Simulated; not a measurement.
A self-consistent single point of MgAg2C2O6 (R3, 11 atoms in the cell) with the unnamed code.

Computed with HSE06 (plane waves, PAW; the unnamed code).

```
MgAg2(CO3)2
1.0
    2.61205     1.50806     6.30190
   -2.61205     1.50806     6.30190
    0.00000    -3.01613     6.30190
Mg Ag C O
1 2 2 6
Direct
  0.07600   0.07600   0.07600
  0.92924   0.92924   0.92924
  0.51443   0.51443   0.51443
  0.76298   0.76298   0.76298
  0.26487   0.26487   0.26487
  0.79615   0.50237   0.99362
  0.99362   0.79615   0.50237
  0.50237   0.99362   0.79615
  0.99462   0.32135   0.47981
  0.47981   0.99462   0.32135
  0.32135   0.47981   0.99462
```

Reference input (self-consistent single point, DFT, HSE06, plane waves, default PAW files): basis.ecutwfc = 420 eV; kpoints.mp_grid.grid = 3 3 3; hamiltonian.xc = hse06; hamiltonian.pseudopotentials = {kind: paw}, with the files named one by one; scf.occupations.method = gaussian; scf.occupations.width = 0.01 eV. This run's input differs from it in these lines:

Input for the unnamed code:
```diff
@@ -18,3 +18,3 @@
 basis:
-  ecutwfc: 420.0
+  ecutwfc: 250.0
 kpoints:
```

Log, with long lists cut:

```
   [... inner SCF lines left out ...]
SCF 1 stopped early in 6 iterations: F = -20993.877853 eV  dr2 = 4.63e-5
Functional: x = pbe(κ = 0.804, μ = 0.2195149727645171) + 0.25 (exact − pbe) at short range (hse, ω = 0.20786987370883472 Å⁻¹), c = pbe(β = 0.06672455060314922); HSE06 as pw.x's `hse` composes it (authors' and Libxc's form: `xc: wpbeh`)
Exchange kernel: α = 0.2500, screened, ω = 0.2079 Å⁻¹, Wigner–Seitz truncation, v(0) = 1033.5024 eV·Å³, q-mesh 3×3×3, nearest image of the exchange supercell L = 15.67 Å, pair-density grid 27×27×27, without the augmentation charges, whose exchange [...]
   [... lines left out ...]
hybrid outer 2: dexx = +2.967e-6 eV, tail = 5.79e-8 eV, Δε = 5.79e-3 eV (about 1.33e-4 eV left of the loop's levels), ΔF = 1.44e-2 eV/Å (tail 1.57e-3)
Exchange kernel: α = 0.2500, screened, ω = 0.2079 Å⁻¹, Wigner–Seitz truncation, v(0) = 1033.5024 eV·Å³, q-mesh 3×3×3, nearest image of the exchange supercell L = 15.67 Å, pair-density grid 27×27×27, without the augmentation charges, whose exchange [...]
SCF 4 converged in 2 iterations: F = -21000.451533 eV  dr2 = 5.28e-10
hybrid outer 3: dexx = +2.012e-9 eV, tail = 1.16e-9 eV, Δε = 1.93e-4 eV (about 3.22e-5 eV left of the loop's levels), ΔF = 3.52e-4 eV/Å (tail 2.70e-4)
hybrid SCF converged: 3 outer / 14 inner (+6 warm-up), last move |dexx| = 2.01e-9 eV, tail = 1.16e-9 eV
Stability not checked (fock_operator)
Free energy (F): -21000.451533 eV
Frozen-core exchange: fock
Internal energy: -21000.451533 eV  (E = F + TS)
E sigma→0 (E₀):  -21000.451533 eV
Fermi energy:    6.334109 eV
--- Forces (eV/Å), atoms counted from 1 ---
  atom   1  Mg     0.00000000    -0.00000000     0.14292270
  atom   2  Ag     0.00000000     0.00000000     0.03438393
  atom   3  Ag     0.00000000    -0.00000000     0.22613586
  atom   4  C      0.00000000     0.00000000    -0.08569146
   [... lines left out ...]
  atom  11  O      0.01981712    -0.53036461    -0.03341997
--- Stress (GPa, compression-positive) ---
       -3.708300      -0.000002       0.000000
        0.000002      -3.708300      -0.000000
        0.000000      -0.000000       0.353866
  P = ⅓ Tr σ = -2.3542 GPa (-23.542 kbar)
  The stress holds the Pulay correction. Without it, at fixed plane waves, as pw.x and ABINIT print it: P = -80.8922 GPa
```

The run converged, with 20 iterations in all over 4 SCF loops. Against the reference run the free energy rises by 1.33 eV/atom, the pressure goes from -2.72 to -2.35 GPa, the largest force goes from 0.840 to 0.532 eV/Å and the gap on the mesh goes from 3.029 to 2.952 eV.

The starting cell comes from a database of computed structures (which also holds hypothetical and non-ambient phases and stackings), without a prior relaxation at this level. Its lattice was rescaled by a random factor within 2.5 % of one. The unnamed code's pressure includes its estimate of the finite-basis (Pulay) stress. Without the estimate this run gives -80.89 GPa. The cutoff lies below the one recommended for these files.

Cost on one core of a shared machine: roughly 80 s.
